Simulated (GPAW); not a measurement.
A self-consistent single point of a sheet of SnSe₂ (3 atoms in the cell) with GPAW.

Level of theory: PBE, GPAW PAW datasets PBE (gpaw-data 1.0.1) (plane waves; GPAW).

```xyz
3
Lattice="3.8125 0.0000 0.0000 -1.9062 3.3017 0.0000 0.0000 0.0000 17.0997" Properties=species:S:1:pos:R:3 pbc="T T T"
Sn     0.0216    -0.0433     8.5740
Se    -0.0074     2.2298    10.0170
Se     1.8921     1.1153     7.0586
```

Reference input (self-consistent single point, DFT PBE, plane waves, GPAW PAW datasets PBE (gpaw-data 1.0.1)): mode = pw; ecut = 550 eV; xc = PBE; kpts = 5 5 1; mesh shift (steps) = 0 0 0; occupations.name = methfessel-paxton; occupations.width = 0.1 eV; occupations.order = 0; nbands = -11; convergence.density = 1e-05 e/electron; convergence.energy = 1e-05 eV/electron; symmetry.symmorphic = false. This run's input differs from it in these lines:

```diff
@@ -15,6 +15,6 @@
             xc='PBE',
-            kpts=(5, 5, 1),
+            kpts={'size': (4, 4, 1), 'gamma': True},
             occupations={'name': 'methfessel-paxton', 'width': 0.1, 'order': 0},
-            nbands=-11,
-            convergence={'density': 1e-05, 'energy': 1e-05},
+            nbands=-8,
+            convergence={'density': 1e-05, 'energy': 1e-05, 'bands': -6},
             symmetry={'symmorphic': False, 'tolerance': 0.0005},
```

The program printed (abridged):

```
     iter     time        total  log10-change:
                         energy   eigst   dens
iter:   1 --:--:--   -12.008146   +0.44
iter:   2 --:--:--   -11.967641   -0.80  -1.17
iter:   3 --:--:--   -11.764194   -1.56  -1.21
iter:   4 --:--:--   -11.789889   -2.00  -1.47
iter:   5 --:--:--   -11.760978   -2.74  -1.67
iter:   6 --:--:--   -11.760653   -2.81  -1.89
iter:   7 --:--:--   -11.757955   -3.60  -2.18
iter:   8 --:--:--   -11.751947   -3.02  -2.26
iter:   9 --:--:--   -11.751926   -4.37  -3.06
iter:  10 --:--:--   -11.751918c  -5.22  -3.09
iter:  11 --:--:--   -11.751906c  -5.13  -3.12
iter:  12 --:--:--   -11.751905c  -5.95  -3.38
iter:  13 --:--:--   -11.751910c  -5.65  -3.64
iter:  14 --:--:--   -11.751907c  -6.48  -3.67
iter:  15 --:--:--   -11.751902c  -6.55  -3.88
iter:  16 --:--:--   -11.751900c  -7.13  -4.09
iter:  17 --:--:--   -11.751900c  -7.67c -4.15
iter:  18 --:--:--   -11.751900c  -7.37  -4.19
iter:  19 --:--:--   -11.751900c  -8.11c -4.31
iter:  20 --:--:--   -11.751899c  -7.46c -4.34
iter:  21 --:--:--   -11.751899c  -8.55c -4.44
iter:  22 --:--:--   -11.751899c  -8.02c -4.49
iter:  23 --:--:--   -11.751899c  -8.60c -4.67
iter:  24 --:--:--   -11.751899c  -8.43c -4.81
iter:  25 --:--:--   -11.751899c  -9.57c -5.22c
Converged after 25 iterations.

Dipole moment: (-0.520679, 1.065646, 0.014504) |e|*Ang

Energy contributions relative to reference atoms: (reference = -300217.757568)

Kinetic:        +35.092830
Potential:      -31.107421
External:        +0.000000
XC:             -15.617814
Entropy (-ST):   -0.000000
Local:           -0.119494
SIC:             +0.000000
--------------------------
Free energy:    -11.751899
Extrapolated:   -11.751899

Showing only first 2 kpts
 Kpt  Band  Eigenvalues  Occupancy
  0    11     -2.35991    2.00000
  0    12     -2.23439    2.00000
  0    13     -0.38408    0.00000
  0    14      0.87327    0.00000

  1    11     -2.73500    2.00000
  1    12     -2.22004    2.00000
  1    13     -0.06678    0.00000
  1    14      2.13007    0.00000

Fermi level: -1.62499

Gap: 1.109 eV
Transition (v -> c):
   [... lines left out ...]
Direct gap: 1.322 eV
Transition at: (s=0, k=2, n=12, [0.00, 0.50, 0.00])
Energy (eV): -11.751899

Forces in eV/Ang:
  0 Sn   -0.25442    0.49577   -0.66416
  1 Se    0.15148   -0.29228    1.66537
  2 Se    0.10289   -0.20340   -1.00102

Stress tensor:
    -0.015597     0.000257    -0.000291
     0.000257    -0.014871     0.000527
    -0.000291     0.000527    -0.018035
Stress (GPa, Voigt): [-2.4989 -2.3826 -2.8896  0.0845 -0.0466  0.0412]
```

The run converged in 25 iterations. GPAW prints stress with tension positive. Against the reference run the free energy goes up by 24.0 meV/atom and the largest force goes from 1.738 to 1.698 eV/Å.

The starting cell was generated: these elements placed on a structure prototype, without a prior relaxation; it need not be a known phase or ordering of this composition. Its atoms were displaced at random. Forces in this geometry exceed 1 eV/Å.

Cost on one core of a shared machine: roughly 80 s.
